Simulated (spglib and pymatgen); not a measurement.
# BaSi4O9 in P-6c2

```cif
data_Ba2O18Si8
_chemical_formula_sum 'Ba2 Si8 O18'
_space_group_name_H-M_alt 'P-6c2'
_space_group_IT_number 188
_space_group_name_Hall 'P -6c 2'
_cell_length_a 6.57941
_cell_length_b 6.57941
_cell_length_c 9.46999
_cell_angle_alpha 90.000
_cell_angle_beta 90.000
_cell_angle_gamma 120.000
loop_
_atom_site_label
_atom_site_type_symbol
_atom_site_symmetry_multiplicity
_atom_site_Wyckoff_symbol
_atom_site_fract_x
_atom_site_fract_y
_atom_site_fract_z
_atom_site_occupancy
Ba1 Ba 2 e 0.66667 0.33333 0.00000 1
Si1 Si 6 k 0.08915 0.30045 0.25000 1
Si2 Si 2 c 0.33333 0.66667 0.00000 1
O1 O 12 l 0.10613 0.44311 0.10694 1
O2 O 6 k 0.26434 0.18699 0.25000 1
```

Q: Describe the stacking of atomic layers parallel to (001) and the surface mesh of an ideal cut.

A: Surface mesh 6.579 Å × 6.579 Å, angle 120.0°, area 37.49 Å². The stacking repeats (up to a lateral shift) every 9.470 Å. Layers (atoms within 0.1 Å grouped), per mesh:

| layer | height (Å) | atoms | gap to next (Å) |
|---|---|---|---|
| 1 | 0.00 | O3 Si3 | 1.35 |
| 2 | 1.35 | O3 | 1.01 |
| 3 | 2.37 | Ba Si | 1.01 |
| 4 | 3.38 | O3 | 1.35 |
| 5 | 4.73 | O3 Si3 | 1.35 |
| 6 | 6.09 | O3 | 1.01 |
| 7 | 7.10 | Ba Si | 1.01 |
| 8 | 8.12 | O3 | 1.35 |

Structure: Materials Project mp-9478, relaxed with DFT. By spglib and pymatgen, symprec 0.01 Å.
